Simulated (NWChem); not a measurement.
System meant: CH5InS2; SMILES [CH3][In]([SH])[SH]

The following NWChem deck was run.

```
start job
memory heap 200 mb stack 900 mb global 1100 mb
geometry units angstroms noautoz
  In     0.305553    -0.044762    -0.001431
  C      2.451164    -0.193961    -0.001392
  H      2.779540    -0.844321    -0.824318
  H      2.786631    -0.627766     0.951539
  H      2.893547     0.803918    -0.122737
  S     -1.210383    -1.924318     0.004860
  H     -0.219566    -2.843763     0.000437
  S     -0.849659     2.069470    -0.000853
  H     -2.076887     1.503890     0.006668
end
basis spherical
  * library def2-svp
end
ecp
  In library def2-ecp
end
dft
  xc b3lyp
  iterations 4
  mulliken
end
task dft energy
```

End of the output:

```
    Atom       Charge   Shell Charges
 -----------   ------   -------------------------------------------------------
    1 In  21    20.88   1.39  0.54  0.69  0.39  3.03  2.85  1.08  0.56  9.37  0.98
    2 C    6     6.23   1.96  0.59  0.34  1.84  1.46  0.04
    3 H    1     0.96   0.63  0.26  0.07
    4 H    1     0.96   0.63  0.26  0.07
    5 H    1     0.96   0.63  0.26  0.07
    6 S   16    16.00   2.00  1.95  0.99  0.67  5.81  1.88  2.64  0.04
    7 H    1     1.01   0.62  0.31  0.08
    8 S   16    15.99   2.00  1.95  0.99  0.67  5.81  1.88  2.64  0.04
    9 H    1     1.01   0.62  0.31  0.08

 center of mass
 --------------
 x =  -0.01337659 y =   0.01468367 z =  -0.00034002

 moments of inertia (a.u.)
 ------------------
         964.965261068436          -0.000000000000           0.000000000000
          -0.000000000000         650.500598339354          -0.000000000000
           0.000000000000          -0.000000000000        1603.947074107071

     Multipole analysis of the density
     ---------------------------------

     L   x y z        total         alpha         beta         nuclear
     -   - - -        -----         -----         ----         -------
     0   0 0 0     -0.000000    -32.000000    -32.000000     64.000000

     1   1 0 0      0.886266      7.700442      7.700442    -14.514618
     1   0 1 0     -0.344571      0.080720      0.080720     -0.506010
     1   0 0 1      0.002014     -0.026106     -0.026106      0.054225

     2   2 0 0    -41.495494   -202.228235   -202.228235    362.960975
     2   1 1 0     -1.686503      1.758824      1.758824     -5.204152
     2   1 0 1     -0.002817     -0.039571     -0.039571      0.076325
     2   0 2 0    -46.166823   -273.233307   -273.233307    500.299791
     2   0 1 1      0.009714     -0.011378     -0.011378      0.032470
     2   0 0 2    -42.757931    -24.236077    -24.236077      5.714224

 ------------------------------------------------------------------------
 dft energy failed                                                                                  0
 ------------------------------------------------------------------------
 ------------------------------------------------------------------------
  current input line :
    25: task dft energy
 ------------------------------------------------------------------------
 ------------------------------------------------------------------------
 This type of error is most commonly associated with calculations not reaching convergence criteria
 ------------------------------------------------------------------------
 For more information see the NWChem manual at https://nwchemgit.github.io

0:dft energy failed:Received an Error in Communication
```

Task: Find the fault in this run and fix the input.

Result: Convergence was not reached. Cause: the SCF was allowed too few iterations. This input runs:
```
start job
memory heap 200 mb stack 900 mb global 1100 mb
geometry units angstroms noautoz
  In     0.305553    -0.044762    -0.001431
  C      2.451164    -0.193961    -0.001392
  H      2.779540    -0.844321    -0.824318
  H      2.786631    -0.627766     0.951539
  H      2.893547     0.803918    -0.122737
  S     -1.210383    -1.924318     0.004860
  H     -0.219566    -2.843763     0.000437
  S     -0.849659     2.069470    -0.000853
  H     -2.076887     1.503890     0.006668
end
basis spherical
  * library def2-svp
end
ecp
  In library def2-ecp
end
dft
  xc b3lyp
  iterations 150
  mulliken
end
task dft energy
```
It converges to -1027.51591 Ha (B3LYP/def2-SVP with def2 effective core potentials on In).
